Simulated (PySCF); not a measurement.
disilene (H$_{4}$Si$_{2}$), singlet, at a GFN2-xTB geometry; CISD/aug-cc-pVDZ run with PySCF.

Input for PySCF:
```python
from pyscf import gto, scf, ci

mol = gto.Mole()
mol.atom = '''
    Si   -1.06301838   -0.00106828    0.27946208
    Si    1.06301838    0.00106828   -0.27946208
    H    -1.93108315    1.06430371   -0.23947154
    H    -1.84942813   -1.22265888    0.06238573
    H     1.93108315   -1.06430371    0.23947154
    H     1.84942813    1.22265888   -0.06238573
'''
mol.basis = 'aug-cc-pvdz'
mol.verbose = 4
mol.max_memory = 1800
mol.build()

mf = scf.RHF(mol)
mf.kernel()

myci = ci.CISD(mf, frozen=10)
myci.kernel()
print('E(CISD) = %.10f' % myci.e_tot)
```

Problem. What does PySCF print? Leave out banner, timings and long lists.

Solution. 
```
PySCF version 2.14.0

[INPUT] verbose = 4
[INPUT] num. atoms = 6
[INPUT] num. electrons = 32
[INPUT] charge = 0
[INPUT] spin (= nelec alpha-beta = 2S) = 0
[INPUT] symmetry False subgroup None
[INPUT] Mole.unit = angstrom
[INPUT] Symbol           X                Y                Z      unit          X                Y                Z       unit  Magmom
[INPUT]  1 Si    -1.063018380000  -0.001068280000   0.279462080000 AA   -2.008813603579  -0.002018756624   0.528106793401 Bohr   0.0
[INPUT]  2 Si     1.063018380000   0.001068280000  -0.279462080000 AA    2.008813603579   0.002018756624  -0.528106793401 Bohr   0.0
[INPUT]  3 H     -1.931083150000   1.064303710000  -0.239471540000 AA   -3.649218277262   2.011242525259  -0.452535625228 Bohr   0.0
[INPUT]  4 H     -1.849428130000  -1.222658880000   0.062385730000 AA   -3.494912652767  -2.310490426967   0.117891943781 Bohr   0.0
[INPUT]  5 H      1.931083150000  -1.064303710000   0.239471540000 AA    3.649218277262  -2.011242525259   0.452535625228 Bohr   0.0
[INPUT]  6 H      1.849428130000   1.222658880000  -0.062385730000 AA    3.494912652767   2.310490426967  -0.117891943781 Bohr   0.0

nuclear repulsion = 77.6577498000103
number of shells = 36
number of NR pGTOs = 144
number of NR cGTOs = 90
basis = aug-cc-pvdz
ecp = {}

******** <class 'pyscf.scf.hf.RHF'> ********
method = RHF
initial guess = minao
damping factor = 0
level_shift factor = 0
DIIS = <class 'pyscf.scf.diis.CDIIS'>
diis_start_cycle = 1
diis_space = 8
diis_damp = 0
SCF conv_tol = 1e-09
SCF conv_tol_grad = None
SCF max_cycles = 50
direct_scf = True
direct_scf_tol = 1e-13
Set gradient conv threshold to 3.16228e-05
Initial guess from minao.
init E= -579.900926907403
  HOMO = -0.189276423287936  LUMO = -0.0423152994560887  gap/eV = 3.99902
cycle= 1 E= -580.082653975756  delta_E= -0.182  |g|= 0.202  |ddm|= 1.73
  HOMO = -0.306382084767233  LUMO = -0.0135974069601819  gap/eV = 7.96708
cycle= 2 E= -580.10660724672  delta_E= -0.024  |g|= 0.0574  |ddm|= 0.319
  HOMO = -0.283266610219837  LUMO = 0.00717346360351412  gap/eV = 7.90328
cycle= 3 E= -580.109076229714  delta_E= -0.00247  |g|= 0.0162  |ddm|= 0.165
  HOMO = -0.288838176695815  LUMO = 0.00545236264965832  gap/eV = 8.00805
cycle= 4 E= -580.109294801813  delta_E= -0.000219  |g|= 0.00308  |ddm|= 0.0443
  HOMO = -0.288970381425553  LUMO = 0.00559688838000527  gap/eV = 8.01558
cycle= 5 E= -580.109307135001  delta_E= -1.23e-05  |g|= 0.000897  |ddm|= 0.0107
  HOMO = -0.289089727006147  LUMO = 0.00573977065820896  gap/eV = 8.02272
cycle= 6 E= -580.10930837701  delta_E= -1.24e-06  |g|= 0.000217  |ddm|= 0.00359
  HOMO = -0.289098200628599  LUMO = 0.00576895267889199  gap/eV = 8.02374
cycle= 7 E= -580.109308459748  delta_E= -8.27e-08  |g|= 6.88e-05  |ddm|= 0.00134
  HOMO = -0.289105621000009  LUMO = 0.00577109488927352  gap/eV = 8.02400
cycle= 8 E= -580.109308468797  delta_E= -9.05e-09  |g|= 1.54e-05  |ddm|= 0.00045
  HOMO = -0.289105347672035  LUMO = 0.00577110758251154  gap/eV = 8.02400
cycle= 9 E= -580.109308469226  delta_E= -4.29e-10  |g|= 3.07e-06  |ddm|= 8.72e-05
  HOMO = -0.289105535884348  LUMO = 0.00577078468475811  gap/eV = 8.02399
Extra cycle  E= -580.109308469233  delta_E= -7.84e-12  |g|= 1.41e-06  |ddm|= 9.81e-06
converged SCF energy = -580.109308469233

******** <class 'pyscf.ci.cisd.RCISD'> ********
CISD nocc = 6, nmo = 80
frozen orbitals 10
max_cycle = 50
direct = 0
conv_tol = 1e-09
max_cycle = 50
max_space = 12
lindep = 0
nroots = 1
Init t2, MP2 energy = -0.211568994822416
RCISD converged
E(RCISD) = -580.3386343155972  E_corr = -0.229325846363815
E(CISD) = -580.3386343156
```
